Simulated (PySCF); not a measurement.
NaH, SMILES [NaH].

The structure is a stationary point at B3LYP-D3(BJ)/def2-TZVPD.

All values below come from B3LYP-D3(BJ)/def2-TZVPD (PySCF 2.14.0).

Frequencies are harmonic and unscaled.

| mode | ν (cm⁻¹) | IR (km/mol) | moving atoms (share of kinetic energy) |
|---|---|---|---|
| 1 | 1181 | 211.6 | H 96 % |
